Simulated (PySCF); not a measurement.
Gas-phase reaction: Ge2O2 + 3 F → GeO2 + GeF3

Computed with PySCF (xtb for GFN2) and rigid-rotor harmonic-oscillator thermochemistry at 1 bar. † marks an energy on the PBE0/def2-TZVP geometry and frequencies; other levels use their own. CCSD(T) freezes the core. Open shells (unrestricted): F (multiplicity 2, electronic degeneracy 6), GeF3 (multiplicity 2); the rest are closed-shell singlets. GFN2 has no spin-polarisation term. Spin-orbit splitting is ignored; it lowers the true energy and changes the entropy of F. Ge: all electrons, no relativistic terms. Ge2O2, GeO2, GeF3: computed as isolated molecules; such fragments, hydroxides, amides, oligomers or adducts are transient or little studied in the gas. CCSD(T) isn't extrapolated to the basis-set limit; its ΔH°(298 K) is -713.5 kJ in def2-SVP and -770.5 kJ in def2-TZVPP. The harmonic model lacks anharmonicity and excited electronic states, which grow with temperature; levels with a mode under 35 cm⁻¹ are left out. Warning, large T1 diagnostic: GeO2 (CCSD(T)/def2-SVP†).

```tsv
level	ΔE electronic, kJ	ΔH°(298 K), kJ	ΔS°(298 K), J/K	ΔG°(600 K), kJ
BLYP/def2-TZVP†	-844	-837	-235	-695
CCSD(T)/def2-SVP†	-721	-714	-235	-571
GFN2-xTB	-772	-768	-213	-639
M06-2X/def2-TZVP†	-798	-791	-235	-649
PBE0/def2-QZVP†	-781	-773	-235	-631
r2SCAN/def2-TZVP†	-830	-822	-235	-680
```
ΔH° is lowest at BLYP/def2-TZVP† and highest at CCSD(T)/def2-SVP†. No reference value is set beside these.
